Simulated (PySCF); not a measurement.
Gas-phase reaction: 2 C₂F₅ + F₂ = 2 C₂F₆

Energies from PySCF, thermal terms from the rigid-rotor harmonic-oscillator model, ideal gas at 1 bar. † marks an energy on the PBE0/def2-TZVP geometry and frequencies; other levels use their own. 6-31G* has spherical d functions here. Open shells (unrestricted): C₂F₅ (multiplicity 2); the rest are closed-shell singlets. B3LYP is the form with VWN-RPA correlation. C₂F₅: computed as isolated molecules; such fragments, hydroxides, amides, oligomers or adducts are transient or little studied in the gas. The harmonic model lacks anharmonicity and excited electronic states, which grow with temperature; levels with a mode under 35 cm⁻¹ are left out. Internal rotation in C₂F₅, C₂F₆ is treated as a harmonic vibration of one conformer, which makes the entropy rough.

| level | ΔE electronic, kJ | ΔH°(298 K), kJ | ΔS°(298 K), J/K | ΔG°(2000 K), kJ |
|---|---|---|---|---|
| B3LYP/6-31G* | -885 | -871 | -219 | -441 |
| BLYP/def2-TZVP† | -809 | -796 | -220 | -363 |
| HF/6-31G* | -878 | -863 | -222 | -423 |
| PBE/def2-SVP | -884 | -871 | -218 | -442 |
| PBE0/def2-QZVP† | -879 | -866 | -220 | -434 |
| PBE0/def2-SVP† | -917 | -904 | -220 | -472 |
| PBE0/def2-TZVP | -881 | -867 | -220 | -435 |
| r2SCAN/def2-TZVP† | -871 | -858 | -220 | -426 |
| LDA/def2-TZVP† | -953 | -940 | -220 | -508 |
| ωB97M-V/def2-TZVP† | -913 | -900 | -220 | -467 |
| ωB97X-V/def2-TZVP† | -901 | -888 | -220 | -456 |
ΔH° is lowest at LDA/def2-TZVP† and highest at BLYP/def2-TZVP†. No reference value is set beside these.
